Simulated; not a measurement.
# LiNiP3O9: paramagnetic NMR shifts

Wanted: contact shifts and dipolar anisotropies of 7Li, 31P and 17O in paramagnetic LiNiP3O9 at 320 K.

Main program and level: unnamed code; DFT, r2SCAN, plane-wave PAW, default files (PAW set soft_2), collinear spin, scalar-relativistic.

### Step 1. Set-up

The structure is hexagonal, space group P-6c2 (No. 188). Conventional cell: a = 6.420 Å, b = 6.420 Å, c = 9.660 Å, α = 90.00°, β = 90.00°, γ = 120.00°. Nearest to Ni lie 6 O at 2.09 Å. Nearest to P lie 4 O at 1.49 to 1.59 Å. O has 1 P at 1.49 Å and 1 Ni at 2.09 Å and 1 Li at 2.52 Å nearest. Nearest to O lie 2 P at 1.59 Å. Li has 6 O at 2.52 Å nearest. Farther neighbours and most contacts between anions are not listed.

The cell is a computed entry of the Materials Project; it need not be the form that is stable at ambient conditions. The atoms were relaxed beforehand at this level of theory at fixed cell, with all moments parallel.

### Step 2. Saturated spin state

The hyperfine field is read from the state with all Ni moments parallel, which stands for the saturated paramagnet.

File input.yaml:

```yaml
crystal:
  lattice:
    - [6.4198002145, 0.0, 0.0]
    - [-3.2099001072, 5.5597100729, 0.0]
    - [0.0, 0.0, 9.6595420005]
  atoms:
    - { symbol: Ni, position: [0.0, 0.0, 0.0], spin: 2.0 }
    - { symbol: Ni, position: [0.0, 0.0, 0.5], spin: 2.0 }
    - { symbol: P, position: [0.3834029895, 0.0885576658, 0.2500322074] }
    - { symbol: P, position: [0.3834029895, 0.2948453236, 0.7499677926] }
    - { symbol: P, position: [0.9114423342, 0.6165970105, 0.7499677926] }
    - { symbol: P, position: [0.7051546764, 0.6165970105, 0.2500322074] }
    - { symbol: P, position: [0.9114423342, 0.2948453236, 0.2500322074] }
    - { symbol: P, position: [0.7051546764, 0.0885576658, 0.7499677926] }
    - { symbol: O, position: [0.2610853022, 0.9759884319, 0.1165474173] }
    - { symbol: O, position: [0.2610812017, 0.9759908353, 0.3835170237] }
    - { symbol: O, position: [0.2610853022, 0.2850968703, 0.8834525827] }
    - { symbol: O, position: [0.2610812017, 0.2850903664, 0.6164829763] }
    - { symbol: O, position: [0.0240091647, 0.7389187983, 0.6164829763] }
    - { symbol: O, position: [0.0240115681, 0.7389146978, 0.8834525827] }
    - { symbol: O, position: [0.7149096336, 0.7389187983, 0.3835170237] }
    - { symbol: O, position: [0.7149031297, 0.7389146978, 0.1165474173] }
    - { symbol: O, position: [0.0240115681, 0.2850968703, 0.1165474173] }
    - { symbol: O, position: [0.0240091647, 0.2850903664, 0.3835170237] }
    - { symbol: O, position: [0.7149096336, 0.9759908353, 0.6164829763] }
    - { symbol: O, position: [0.7149031297, 0.9759884319, 0.8834525827] }
    - { symbol: O, position: [0.6342074994, 0.5398339672, 0.7499723081] }
    - { symbol: O, position: [0.4601660328, 0.3657925006, 0.2500276919] }
    - { symbol: O, position: [0.6342074994, 0.0943735322, 0.2500276919] }
    - { symbol: O, position: [0.4601660328, 0.0943735322, 0.7499723081] }
    - { symbol: O, position: [0.9056264678, 0.3657925006, 0.7499723081] }
    - { symbol: O, position: [0.9056264678, 0.5398339672, 0.2500276919] }
    - { symbol: Li, position: [0.3333333333, 0.6666666667, 0.0] }
    - { symbol: Li, position: [0.3333333333, 0.6666666667, 0.5] }
magnetization:
  spin_polarized: true
kpoints:
  mp_grid: { grid: [4, 4, 3] }
scf:
  lower_state_search: "off"
  occupations: { method: fermi_dirac, width: 0.02 }
hamiltonian:
  xc: r2scan
output:
  efg:
    contact_densities: true
    quadrupole_moments_barn: { Ni: 0.162, O: -0.02558, Li: -0.0401 }
  forces: false
  write_density: true
  write_potential: true
  elf: true
  volumetric_format: npy
```

Command:

```sh
dft run input.yaml --threads 4 --pin off --max-ram 16384MiB --backend cpu --events-out ev --progress --plain --runs-dir out
```

Numbers of over 12 decimals in the logs are rounded to 6 here.

The program printed:

```text
[a pick of lines, long numbers rounded; other set-up, energy and force rows are left out]
Functional definition: r2SCAN
Crystal: 28 atoms, lattice volume = 344.771 Å³
Basis set: ecut = 500 eV, 8729 PW (Γ), exchange–correlation on 192×192×288 points (64 copies of the dense FFT grid, shifted against one another)
Symmetry: 6 space group operations
Magnetic group: BNS 149.21 (UNI 1251), of the structure as read, at distance tolerance 7.0e-5 Å
k-points: 9 of 48 (time reversal used)
Functional: x = r2scan, c = r2scan; τ floored in thin density (d = 2e-4 eV/Å³)
SCF iter   1: F=-26736.335740 eV  HF=-26945.648984 eV  |F-HF|=2.09e2  |Δ(HF+E_count)|=         —  Δρ=1.98e-1 (↑7.05e-2 ↓1.98e-1)  dr2=2.30e2  dr2_τ=9.54e-1  dr2_m=1.54e1  M=0.293 μB ∫|m|=0.379 μB  β_m=0.30  ethr=3.10e-3  ⟨swp⟩=7.1  Hψ=10090  notcnv=0  defer=107
preconditioner: auto → Kerker (q_TF=auto, 2.448 Å⁻¹)  [metal: Δε(μ)=0.011 eV  Ē_g=18.119 eV  σ=0.020 eV  W_gap=0.13  n_scr=96 (ndim 8)  ℏωp=25.3 eV  f_vac=0.063  D(μ)=37.20/eV (n_scr^D=522)]
SCF iter   2: F=-26889.488284 eV  HF=-26906.608861 eV  |F-HF|=1.71e1  |Δ(HF+E_count)|=    3.90e1  Δρ=4.90e-2 (↑4.11e-2 ↓4.90e-2)  dr2=2.86e1  dr2_τ=3.10e-1  dr2_m=1.22e0  M=4.000 μB ∫|m|=4.027 μB  β_m=0.30  ethr=3.10e-3  ⟨swp⟩=4.0  Hψ=5199  notcnv=0  defer=378  κ⁻¹=1.0e0(r=1)
preconditioner: auto → Resta (q_TF=auto, 2.448 Å⁻¹)  ε∞=3.2  [insulator: Δε(μ)=0.658 eV  Ē_g=17.249 eV  σ=0.020 eV  W_gap=1.00  n_scr=96 (ndim 8)  ℏωp=25.3 eV  f_vac=0.062  D(μ)=0.00/eV (n_scr^D=0)  ε∞_Penn≈3.2]
SCF iter   3: F=-26899.096224 eV  HF=-26903.032080 eV  |F-HF|=3.94e0  |Δ(HF+E_count)|=    3.58e0  Δρ=3.25e-2 (↑2.30e-2 ↓3.25e-2)  dr2=1.01e1  dr2_τ=1.01e-1  dr2_m=6.21e-1  M=4.000 μB ∫|m|=4.083 μB  β_m=1.20  ethr=3.10e-3  ⟨swp⟩=3.0  Hψ=3983  notcnv=0  defer=413
SCF iter   4: F=-26902.632457 eV  HF=-26902.405487 eV  |F-HF|=2.27e-1  |Δ(HF+E_count)|=   6.27e-1  Δρ=2.12e-2 (↑1.86e-2 ↓2.12e-2)  dr2=3.92e0  dr2_τ=3.99e-2  dr2_m=1.67e-1  M=4.000 μB ∫|m|=4.269 μB  β_m=1.20  ethr=3.10e-3  ⟨swp⟩=2.8  Hψ=3970  notcnv=0  defer=443  κ⁻¹=1.0e0(r=1)
SCF iter   5: F=-26903.949156 eV  HF=-26903.364339 eV  |F-HF|=5.85e-1  |Δ(HF+E_count)|=   9.59e-1  Δρ=1.29e-2 (↑1.29e-2 ↓1.16e-2)  dr2=1.23e0  dr2_τ=1.87e-2  dr2_m=4.71e-2  M=4.000 μB ∫|m|=4.223 μB  β_m=1.20  ethr=2.18e-3  ⟨swp⟩=3.4  Hψ=3928  notcnv=0  defer=441  κ⁻¹=3.4e-1(r=2)
SCF iter   6: F=-26904.294444 eV  HF=-26904.115376 eV  |F-HF|=1.79e-1  |Δ(HF+E_count)|=   7.51e-1  Δρ=6.16e-3 (↑6.16e-3 ↓5.89e-3)  dr2=2.79e-1  dr2_τ=4.96e-3  dr2_m=4.04e-4  M=4.000 μB ∫|m|=4.176 μB  β_m=1.20  ethr=6.82e-4  ⟨swp⟩=3.6  Hψ=3898  notcnv=0  defer=437  κ⁻¹=2.9e-2(r=3)
SCF iter   7: F=-26904.307575 eV  HF=-26904.330547 eV  |F-HF|=2.30e-2  |Δ(HF+E_count)|=   2.15e-1  Δρ=3.56e-3 (↑1.90e-3 ↓3.56e-3)  dr2=8.87e-2  dr2_τ=6.19e-4  dr2_m=4.14e-3  M=4.000 μB ∫|m|=4.151 μB  β_m=1.20  ethr=1.55e-4  ⟨swp⟩=3.3  Hψ=4012  notcnv=0  defer=438  κ⁻¹=6.9e-3(r=4)
SCF iter   8: F=-26904.315870 eV  HF=-26904.325564 eV  |F-HF|=9.69e-3  |Δ(HF+E_count)|=   4.98e-3  Δρ=2.01e-3 (↑1.03e-3 ↓2.01e-3)  dr2=3.08e-2  dr2_τ=2.31e-4  dr2_m=1.77e-3  M=4.000 μB ∫|m|=4.148 μB  β_m=1.20  ethr=4.93e-5  ⟨swp⟩=2.8  Hψ=2442  notcnv=0  defer=438  κ⁻¹=1.5e-3(r=5)
SCF iter   9: F=-26904.326006 eV  HF=-26904.321241 eV  |F-HF|=4.77e-3  |Δ(HF+E_count)|=   4.32e-3  Δρ=6.57e-4 (↑5.43e-4 ↓6.57e-4)  dr2=2.94e-3  dr2_τ=4.70e-5  dr2_m=1.06e-4  M=4.000 μB ∫|m|=4.151 μB  β_m=1.20  ethr=1.71e-5  ⟨swp⟩=2.9  Hψ=3045  notcnv=0  defer=438  κ⁻¹=1.7e-4(r=6)
SCF iter  10: F=-26904.326592 eV  HF=-26904.324293 eV  |F-HF|=2.30e-3  |Δ(HF+E_count)|=   3.05e-3  Δρ=4.64e-4 (↑3.65e-4 ↓4.64e-4)  dr2=1.53e-3  dr2_τ=1.86e-5  dr2_m=1.90e-5  M=4.000 μB ∫|m|=4.152 μB  β_m=1.20  ethr=1.63e-6  ⟨swp⟩=2.6  Hψ=3359  notcnv=0  defer=438  κ⁻¹=6.5e-5(r=7)
SCF iter  11: F=-26904.326808 eV  HF=-26904.326836 eV  |F-HF|=2.86e-5  |Δ(HF+E_count)|=   2.54e-3  Δρ=2.07e-4 (↑1.53e-4 ↓2.07e-4)  dr2=4.19e-4  dr2_τ=2.10e-6  dr2_m=4.08e-6  M=4.000 μB ∫|m|=4.153 μB  β_m=1.20  ethr=8.50e-7  ⟨swp⟩=2.6  Hψ=3571  notcnv=0  defer=438  κ⁻¹=1.2e-5(r=8)
SCF iter  12: F=-26904.326874 eV  HF=-26904.326839 eV  |F-HF|=3.49e-5  |Δ(HF+E_count)|=   2.37e-6  Δρ=7.03e-5 (↑7.03e-5 ↓6.51e-5)  dr2=6.08e-5  dr2_τ=6.13e-7  dr2_m=1.57e-7  M=4.000 μB ∫|m|=4.153 μB  β_m=1.20  ethr=2.33e-7  ⟨swp⟩=2.0  Hψ=3123  notcnv=0  defer=438  κ⁻¹=7.5e-6(r=8)
SCF iter  13: F=-26904.327133 eV  HF=-26904.327099 eV  |F-HF|=3.39e-5  |Δ(HF+E_count)|=   2.61e-4  Δρ=4.55e-5 (↑3.99e-5 ↓4.55e-5)  dr2=1.59e-5  dr2_τ=2.08e-7  dr2_m=1.35e-7  M=4.000 μB ∫|m|=4.153 μB  β_m=1.20  ethr=3.38e-8  ⟨swp⟩=2.9  Hψ=3499  notcnv=0  defer=438  κ⁻¹=8.4e-6(r=8)
SCF iter  14: F=-26904.327138 eV  HF=-26904.327132 eV  |F-HF|=6.17e-6  |Δ(HF+E_count)|=   3.26e-5  Δρ=2.77e-5 (↑2.17e-5 ↓2.77e-5)  dr2=4.77e-6  dr2_τ=4.02e-8  dr2_m=5.28e-8  M=4.000 μB ∫|m|=4.153 μB  β_m=1.20  ethr=8.85e-9  ⟨swp⟩=2.7  Hψ=3425  notcnv=0  defer=438  κ⁻¹=6.3e-6(r=8)
SCF iter  15: F=-26904.327139 eV  HF=-26904.327137 eV  |F-HF|=2.32e-6  |Δ(HF+E_count)|=   4.45e-6  Δρ=1.22e-5 (↑1.10e-5 ↓1.22e-5)  dr2=1.22e-6  dr2_τ=1.55e-8  dr2_m=6.24e-9  M=4.000 μB ∫|m|=4.153 μB  β_m=1.20  ethr=2.65e-9  ⟨swp⟩=2.0  Hψ=3045  notcnv=0  defer=438  κ⁻¹=6.2e-6(r=8)
[...]
atom  10  O  V_zz =    +8.832365   η = 0.6317   by run symmetry: allowed   C_q = -5.4630 MHz
            electrostatic potential = -619.817729 V   contact ρ = 2151.587498 e/Å³   contact ρ_s (e/Å³): all electrons +0.563626, valence +0.598049
  atom  11  O  V_zz =    +8.833987   η = 0.6314   by run symmetry: allowed   C_q = -5.4640 MHz
            electrostatic potential = -619.817638 V   contact ρ = 2151.586478 e/Å³   contact ρ_s (e/Å³): all electrons +0.563170, valence +0.597594
  atom  12  O  V_zz =    +8.832365   η = 0.6317   by run symmetry: allowed   C_q = -5.4630 MHz
            electrostatic potential = -619.817729 V   contact ρ = 2151.587498 e/Å³   contact ρ_s (e/Å³): all electrons +0.563626, valence +0.598049
  atom  13  O  V_zz =    +8.832365   η = 0.6317   by run symmetry: allowed   C_q = -5.4630 MHz
            electrostatic potential = -619.817729 V   contact ρ = 2151.587498 e/Å³   contact ρ_s (e/Å³): all electrons +0.563626, valence +0.598049
  atom  14  O  V_zz =    +8.833987   η = 0.6314   by run symmetry: allowed   C_q = -5.4640 MHz
            electrostatic potential = -619.817638 V   contact ρ = 2151.586478 e/Å³   contact ρ_s (e/Å³): all electrons +0.563170, valence +0.597594
  atom  15  O  V_zz =    +8.832365   η = 0.6317   by run symmetry: allowed   C_q = -5.4630 MHz
            electrostatic potential = -619.817729 V   contact ρ = 2151.587498 e/Å³   contact ρ_s (e/Å³): all electrons +0.563626, valence +0.598049
  atom  16  O  V_zz =    +8.833987   η = 0.6314   by run symmetry: allowed   C_q = -5.4640 MHz
            electrostatic potential = -619.817638 V   contact ρ = 2151.586478 e/Å³   contact ρ_s (e/Å³): all electrons +0.563170, valence +0.597594
  atom  17  O  V_zz =    +8.833987   η = 0.6314   by run symmetry: allowed   C_q = -5.4640 MHz
            electrostatic potential = -619.817638 V   contact ρ = 2151.586478 e/Å³   contact ρ_s (e/Å³): all electrons +0.563170, valence +0.597594
  atom  18  O  V_zz =    +8.832365   η = 0.6317   by run symmetry: allowed   C_q = -5.4630 MHz
            electrostatic potential = -619.817729 V   contact ρ = 2151.587498 e/Å³   contact ρ_s (e/Å³): all electrons +0.563626, valence +0.598049
  atom  19  O  V_zz =    +8.832365   η = 0.6317   by run symmetry: allowed   C_q = -5.4630 MHz
            electrostatic potential = -619.817729 V   contact ρ = 2151.587498 e/Å³   contact ρ_s (e/Å³): all electrons +0.563626, valence +0.598049
  atom  20  O  V_zz =    +8.833987   η = 0.6314   by run symmetry: allowed   C_q = -5.4640 MHz
            electrostatic potential = -619.817638 V   contact ρ = 2151.586478 e/Å³   contact ρ_s (e/Å³): all electrons +0.563170, valence +0.597594
  atom  21  O  V_zz =   +14.079249   η = 0.4172   by run symmetry: allowed   C_q = -8.7083 MHz
            electrostatic potential = -618.146189 V   contact ρ = 2149.477465 e/Å³   contact ρ_s (e/Å³): all electrons +0.092589, valence +0.096201
  atom  22  O  V_zz =   +14.079249   η = 0.4172   by run symmetry: allowed   C_q = -8.7083 MHz
            electrostatic potential = -618.146189 V   contact ρ = 2149.477465 e/Å³   contact ρ_s (e/Å³): all electrons +0.092589, valence +0.096201
  atom  23  O  V_zz =   +14.079249   η = 0.4172   by run symmetry: allowed   C_q = -8.7083 MHz
            electrostatic potential = -618.146189 V   contact ρ = 2149.477465 e/Å³   contact ρ_s (e/Å³): all electrons +0.092589, valence +0.096201
  atom  24  O  V_zz =   +14.079249   η = 0.4172   by run symmetry: allowed   C_q = -8.7083 MHz
            electrostatic potential = -618.146189 V   contact ρ = 2149.477465 e/Å³   contact ρ_s (e/Å³): all electrons +0.092589, valence +0.096201
  atom  25  O  V_zz =   +14.079249   η = 0.4172   by run symmetry: allowed   C_q = -8.7083 MHz
            electrostatic potential = -618.146189 V   contact ρ = 2149.477465 e/Å³   contact ρ_s (e/Å³): all electrons +0.092589, valence +0.096201
  atom  26  O  V_zz =   +14.079249   η = 0.4172   by run symmetry: allowed   C_q = -8.7083 MHz
            electrostatic potential = -618.146189 V   contact ρ = 2149.477465 e/Å³   contact ρ_s (e/Å³): all electrons +0.092589, valence +0.096201
  atom  27  Li V_zz =    +0.102534   η = 0.0000   by run symmetry: allowed   C_q = -0.0994 MHz
            electrostatic potential = -166.597666 V   contact ρ = 93.711129 e/Å³   contact ρ_s (e/Å³): all electrons -0.001908, valence -0.001850
  atom  28  Li V_zz =    +0.102693   η = 0.0000   by run symmetry: allowed   C_q = -0.0996 MHz
            electrostatic potential = -166.598633 V   contact ρ = 93.711211 e/Å³   contact ρ_s (e/Å³): all electrons -0.001912, valence -0.001854
--- Band table (eV; the first three rows and the last of 18) ---
  k-point 0 ↑: bands = ["-103.6203", "-103.6179", "-62.5086", "-62.5086", "-62.5063", "-62.5063", "-62.5008", "-62.4983", "-42.2930", "-42.2921", "-20.0932", "-20.0695", "-18.3840", "-18.3840", "-18.3785", "-18.3785", "-16.6507", "-16.6507", "-16.5961", "-16.5961", "-16.3222", "-16.1512", "-15.9173", "-15.6542", "-15.6435", "-15.6435", "-15.5683", "-15.5683", "-7.5715", "-7.5715", "-7.4885", "-7.4885", "-5.7742", "-5 [...]
  k-point 1 ↑: bands = ["-103.6203", "-103.6179", "-62.5086", "-62.5086", "-62.5063", "-62.5063", "-62.5008", "-62.4983", "-42.2930", "-42.2921", "-20.0873", "-20.0755", "-18.3826", "-18.3826", "-18.3799", "-18.3799", "-16.6378", "-16.6378", "-16.6106", "-16.6106", "-16.2940", "-16.2167", "-15.8290", "-15.7057", "-15.6240", "-15.6240", "-15.5864", "-15.5864", "-7.5510", "-7.5510", "-7.5095", "-7.5095", "-5.7637", "-5 [...]
  k-point 2 ↑: bands = ["-103.6203", "-103.6179", "-62.5086", "-62.5086", "-62.5063", "-62.5063", "-62.5008", "-62.4983", "-42.2930", "-42.2921", "-20.0598", "-20.0417", "-18.4640", "-18.4420", "-18.4074", "-18.3994", "-16.6663", "-16.6035", "-16.5661", "-16.5655", "-16.2448", "-16.1557", "-15.8960", "-15.6622", "-15.6566", "-15.6372", "-15.5729", "-15.5723", "-7.6380", "-7.5855", "-7.5708", "-7.5125", "-5.7178", "-5 [...]
  k-point 8 ↓: bands = ["-100.3278", "-100.3255", "-59.3851", "-59.3830", "-59.3648", "-59.3648", "-59.3625", "-59.3625", "-42.2932", "-42.2923", "-20.0057", "-19.9997", "-18.4886", "-18.4711", "-18.4335", "-18.4231", "-16.6114", "-16.5567", "-16.4817", "-16.4652", "-16.1439", "-16.1195", "-15.7388", "-15.6177", "-15.5912", "-15.5778", "-15.5418", "-15.5269", "-7.6507", "-7.6012", "-7.5913", "-7.5246", "-5.6415", "-5 [...]
[key lines of the parts left out:]
SCF converged after 17 iterations
Magnetization: 4.0000 μB (92.0000 up, 88.0000 down)
Free energy (F): -26904.327139 eV
Fermi energy:    5.657992 eV
```

Elapsed: 98 s, on 4 threads of Arm Neoverse V1, shared host; peak memory 2.2 GiB; 6.3 min of CPU time.

The cell holds 4.00 μB on 2 Ni, so S = 1.00. The contact field is B = (2μ₀/3) μB ρ_s, 7.769 T for 1 e/Å³, and A_iso = γB/(2πS) sums over all ions. The valence part leaves out the polarisation of the shells that the files keep in the core (H has none; for Li and Na most or all inner electrons count as valence):

| site | atom | atoms in cell | links to Ni | field (T) | valence part (T) | A_iso (MHz) |
| --- | --- | --- | --- | --- | --- | --- |
| Li | 27 | 2 | 3 Ni through links of 107° (6) | -0.0148 | -0.0144 | -0.245 |
| P | 3 | 6 | 2 Ni through links of 133° (2) | 1.45 | 1.38 | 25.1 |
| O(1) | 9 | 12 | bonded to 1 Ni at 2.09 Å | 4.38 | 4.64 | -25.3 |
| O(2) | 21 | 6 | no Ni within 3.2 Å | 0.719 | 0.747 | -4.15 |

Spin density in the ac plane at fractional y = 0.285, with atoms of P and O within 0.2 Å of it.

Ten even steps from '_' (-0.001 e/Å³) to '@' (0.058 e/Å³), each cell a mean:
```
____________________________________
______::**--________________________
______--@@==________________________
________....________________________
____________________________________
____________________________________
____________________________________
____________________________________
______::==::________________________
______--@@++________________________
________::..________________________
____________________________________
____________________________________
++==..____________________________..
%%##..____________________________..
....________________________________
____________________________________
____________________________________
____________________________________
____________________________________
==--..______________________________
@@##..____________________________..
::..________________________________
____________________________________
```
Columns run along a (6.4 Å), rows up along c (9.7 Å). Atoms in or near the plane, at fractional coordinates: P at (0.38, 0.75), P at (0.91, 0.25), O at (0.26, 0.88), O at (0.26, 0.62), O at (0.02, 0.12), O at (0.02, 0.38).

(Continued in part 2 of 2.)

[Logs are printed without paths, hosts, clocks, repeated set-up lines and the standing remarks that a program may print on its own settings, such as how far it seeks lower states.]

[Hosts, paths, dates, database ids (printed as entryN), source tags and the programs' standing remarks are cut or masked in the printed files.]
